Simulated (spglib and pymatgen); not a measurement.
Space group C2/m (No. 12); a = 14.2995 Å, b = 8.4991 Å, c = 9.2152 Å, α = 90.00°, β = 99.16°, γ = 90.00°

| atom | site | symmetry | x | y | z |
|---|---|---|---|---|---|
| Hg | 8j | 1 | 0.4785 | 0.2540 | 0.2425 |
| Hg | 4i | m | 0.2236 | 0.5000 | 0.0466 |
| Hg | 4i | m | 0.2173 | 0.0000 | 0.4902 |
| As | 4i | m | 0.0401 | 0.0000 | 0.3911 |
| As | 4i | m | 0.4457 | 0.0000 | 0.0905 |
| Cl | 8j | 1 | 0.2720 | 0.2803 | 0.2612 |
| Cl | 4i | m | 0.1110 | 0.0000 | 0.0095 |
| Cl | 4i | m | 0.3893 | 0.0000 | 0.5199 |

Problem. List all atoms of the conventional cell.

Solution. 40 atoms, in fractional coordinates:

| atom | x | y | z |
|---|---|---|---|
| Hg | 0.0215 | 0.2460 | 0.7575 |
| Hg | 0.0215 | 0.7540 | 0.7575 |
| Hg | 0.4785 | 0.2540 | 0.2425 |
| Hg | 0.4785 | 0.7460 | 0.2425 |
| Hg | 0.5215 | 0.2540 | 0.7575 |
| Hg | 0.5215 | 0.7460 | 0.7575 |
| Hg | 0.9785 | 0.2460 | 0.2425 |
| Hg | 0.9785 | 0.7540 | 0.2425 |
| Hg | 0.2236 | 0.5000 | 0.0466 |
| Hg | 0.2764 | 0.0000 | 0.9534 |
| Hg | 0.7236 | 0.0000 | 0.0466 |
| Hg | 0.7764 | 0.5000 | 0.9534 |
| Hg | 0.2173 | 0.0000 | 0.4902 |
| Hg | 0.2827 | 0.5000 | 0.5098 |
| Hg | 0.7173 | 0.5000 | 0.4902 |
| Hg | 0.7827 | 0.0000 | 0.5098 |
| As | 0.0401 | 0.0000 | 0.3911 |
| As | 0.4599 | 0.5000 | 0.6089 |
| As | 0.5401 | 0.5000 | 0.3911 |
| As | 0.9599 | 0.0000 | 0.6089 |
| As | 0.0543 | 0.5000 | 0.9095 |
| As | 0.4457 | 0.0000 | 0.0905 |
| As | 0.5543 | 0.0000 | 0.9095 |
| As | 0.9457 | 0.5000 | 0.0905 |
| Cl | 0.2280 | 0.2197 | 0.7388 |
| Cl | 0.2280 | 0.7803 | 0.7388 |
| Cl | 0.2720 | 0.2803 | 0.2612 |
| Cl | 0.2720 | 0.7197 | 0.2612 |
| Cl | 0.7280 | 0.2803 | 0.7388 |
| Cl | 0.7280 | 0.7197 | 0.7388 |
| Cl | 0.7720 | 0.2197 | 0.2612 |
| Cl | 0.7720 | 0.7803 | 0.2612 |
| Cl | 0.1110 | 0.0000 | 0.0095 |
| Cl | 0.3890 | 0.5000 | 0.9905 |
| Cl | 0.6110 | 0.5000 | 0.0095 |
| Cl | 0.8890 | 0.0000 | 0.9905 |
| Cl | 0.1107 | 0.5000 | 0.4801 |
| Cl | 0.3893 | 0.0000 | 0.5199 |
| Cl | 0.6107 | 0.0000 | 0.4801 |
| Cl | 0.8893 | 0.5000 | 0.5199 |

The structure is the DFT-relaxed one (GGA, GGA+U or r2SCAN) of Materials Project entry mp-28224. Worked out with spglib and pymatgen to 0.01 Å.
